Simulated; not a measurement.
Breaking a bond: CH, doublet.

- UHF/def2-TZVP
- UMP2 = MP2 on UHF/def2-TZVP, frozen core run with an electronic-structure code
- UCCSD = CCSD on UHF/def2-TZVP, frozen core run with an electronic-structure code
- UCCSD(T) = CCSD(T) on UHF/def2-TZVP, frozen core run with an electronic-structure code
- CASSCF(5,5)/def2-TZVP
- MRCISD+Q = FIC MRCISD+Q on CASSCF(5,5)/def2-TZVP, frozen core
- NEVPT2 = SC NEVPT2 on CASSCF(5,5)/def2-TZVP, frozen core
- NEVPT4(SD) = unnamed code with FIC NEVPT4(SD) on CASSCF(5,5)/def2-TZVP, frozen core
- UCCSDT = CCSDT on UHF/def2-TZVP, frozen core
- UCCSDT(Q) = CCSDT(Q) on UHF/def2-TZVP, frozen core
- UKS-BLYP = unrestricted BLYP/def2-TZVP
- UKS-PBE = unrestricted PBE/def2-TZVP
- FCI = full CI/def2-TZVP, frozen core

All curves are set to zero at 1.13 Å and compared with full CI in the same basis at 1.13, 1.16, 1.20, 1.25, 1.30, 1.40, 1.52, 1.70, 1.89, 2.00, 2.26, 2.48, 2.75, 3.04, 3.39, 3.96, 4.55 Å.

Question: Order the methods by the spread of their error (largest minus smallest) over these points.

Answer: UCCSDT(Q) has the smallest spread and UHF the largest. In order (eV): UCCSDT(Q) 0.0047, UCCSDT 0.0120, MRCISD+Q 0.0324, NEVPT4(SD) 0.0527, UCCSD(T) 0.1097, NEVPT2 0.1401, UCCSD 0.1808, UKS-PBE 0.2803, UKS-BLYP 0.3227, CASSCF(5,5) 0.3653, UMP2 0.7209, UHF 1.2627.

Errors against full CI at some of the points (eV):

| method | 1.40 Å | 1.70 Å | 2.26 Å | 2.75 Å | 4.55 Å |
|---|---|---|---|---|---|
| UCCSDT(Q) | 0.000 | 0.000 | -0.001 | 0.001 | -0.002 |
| UCCSDT | 0.001 | 0.002 | 0.008 | 0.009 | -0.003 |
| MRCISD+Q | 0.004 | 0.004 | -0.008 | -0.020 | -0.028 |
| NEVPT4(SD) | -0.005 | -0.013 | -0.030 | -0.044 | -0.053 |
| UCCSD(T) | -0.002 | 0.015 | 0.093 | 0.041 | -0.017 |
| NEVPT2 | -0.033 | -0.064 | -0.102 | -0.126 | -0.140 |
| UCCSD | 0.015 | 0.064 | 0.120 | 0.014 | -0.051 |
| UKS-PBE | -0.076 | -0.077 | 0.145 | 0.174 | 0.189 |
| UKS-BLYP | -0.076 | -0.102 | 0.069 | 0.152 | 0.221 |
| CASSCF(5,5) | -0.068 | -0.157 | -0.291 | -0.345 | -0.365 |
| UMP2 | 0.097 | 0.425 | 0.041 | -0.212 | -0.296 |
| UHF | 0.221 | 0.302 | -0.513 | -0.836 | -0.942 |

The unrestricted determinant behind UHF, UMP2, UCCSD, UCCSD(T), UCCSDT, UCCSDT(Q) is spin-contaminated at 0.89 to 4.55 Å (<S²> up to 1.8, against 0.75 for a pure doublet). The unrestricted determinant behind UKS-BLYP is spin-contaminated at 2.26 to 4.55 Å (<S²> up to 1.8, against 0.75 for a pure doublet). The unrestricted determinant behind UKS-PBE is spin-contaminated at 0.89 to 1.09, 2.26 to 4.55 Å (<S²> up to 1.8, against 0.75 for a pure doublet).
